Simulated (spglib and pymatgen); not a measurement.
Simulated powder pattern, Fe Kα, λ = 1.93735 Å (kinematic, ideal powder, no thermal factors, no anomalous dispersion; the 14 strongest lines at most, above 1 %, up to 2θ = 90°):

```
2θ (°)  I/Imax (%)
------  ----------
17.27          100
32.89           83
43.80           76
45.84           10
57.22           27
57.37           26
60.38          7.7
64.77           32
73.00           12
73.80          5.8
74.87           25
81.03           12
82.40           10
85.37           16
```

**Question.** Which structure gives this pattern?
(A) CdH2O2, C2 (No. 5), a = 6.2376 Å, b = 3.5384 Å, c = 4.8052 Å, α = γ = 90.00°, β = 95.12°
(B) MnHO2, Cm (No. 8), a = 5.6593 Å, b = 2.8881 Å, c = 4.7520 Å, α = γ = 90.00°, β = 107.53°
(C) ScHO2, Cmc2₁ (No. 36), a = 3.2571 Å, b = 12.9071 Å, c = 4.0363 Å, α = β = γ = 90.00°
(D) Sc2(SO4)3, R-3c, hexagonal axes (No. 167), a = b = 8.7784 Å, c = 22.6614 Å, α = β = 90.00°, γ = 120.00°

**Answer.** C, ScHO2, Cmc2₁ (No. 36), a = 3.2571 Å, b = 12.9071 Å, c = 4.0363 Å, α = β = γ = 90.00°

Other candidates: CdH2O2, DFT-relaxed, Materials Project mp-625565; MnHO2, DFT-relaxed, Materials Project mp-1002573; Sc2(SO4)3, DFT-relaxed, Materials Project mp-16800.

Coordinates from mp-625150 of the Materials Project (computed, not measured). Analysis: spglib and pymatgen, 0.01 Å.
